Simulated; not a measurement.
Members of the series CXY, Y = chloro; each row names its spin state. Isolated molecules, 0 K electronic values unless said otherwise. One relaxed conformer stands for each flexible species; it need not be the lowest. Strings in code marks are SMILES.

Quantity: adiabatic spin-state energy, in kJ/mol. The DFT solution of `[CH]Cl`, `[AlH2][C]Cl` and `Cl[C]Cl` is unstable or spin-contaminated; the geometry comes from it. HF references are unrestricted for open shells and restricted for singlets. The restricted reference of `Cl[C]Cl`, `B[C]Cl`, `[AlH2][C]Cl` and `[CH]Cl` is unstable towards unrestricted orbitals.

A: `[CH]Cl`: multiplicity 3 minus multiplicity 1
B: `B[C]Cl`: multiplicity 3 minus multiplicity 1
C: `[AlH2][C]Cl`: multiplicity 3 minus multiplicity 1
D: `Cl[C]Cl`: multiplicity 3 minus multiplicity 1

Q: Order them by adiabatic spin-state energy (lowest first) at the level frozen-core CCSDT(Q)/cc-pVDZ // PBE0-D3(BJ)/def2-TZVP.

A: C (-63.9 kJ/mol), A (19.85 kJ/mol), B (22.45 kJ/mol), D (81.9 kJ/mol)
